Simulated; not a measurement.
Species: [W(F)(CH3)5] (charge 0, multiplicity 1).

Task: Give a relaxed geometry from r2SCAN-D4/def2-SVP.

Result: the end point of this relaxation.
Z-matrix (Å, degrees):
```
W
F 1 1.8941
C 1 2.1267 2 94.00
H 3 1.0990 1 117.62 2 83.47
H 3 1.1041 4 108.81 1 -125.26
H 3 1.1069 4 108.91 5 -117.91
C 1 2.1299 2 91.08 6 -80.42
H 7 1.0995 1 117.34 2 170.89
H 7 1.1028 8 108.96 1 -126.01
H 7 1.1074 8 109.27 9 -117.56
C 1 2.1565 2 78.02 6 149.51
H 11 1.0954 1 118.47 2 -177.48
H 11 1.1045 12 110.21 1 -122.27
H 11 1.1064 12 109.94 13 -119.17
C 1 2.1818 2 137.19 13 79.98
H 15 1.0977 1 117.22 2 -95.25
H 15 1.1032 16 109.02 12 -99.81
H 15 1.1081 16 107.84 17 -115.96
C 1 2.1906 2 132.92 13 -39.55
H 19 1.0978 1 117.20 2 104.22
H 19 1.1041 20 108.55 16 -97.68
H 19 1.1062 20 108.30 21 -116.01
```
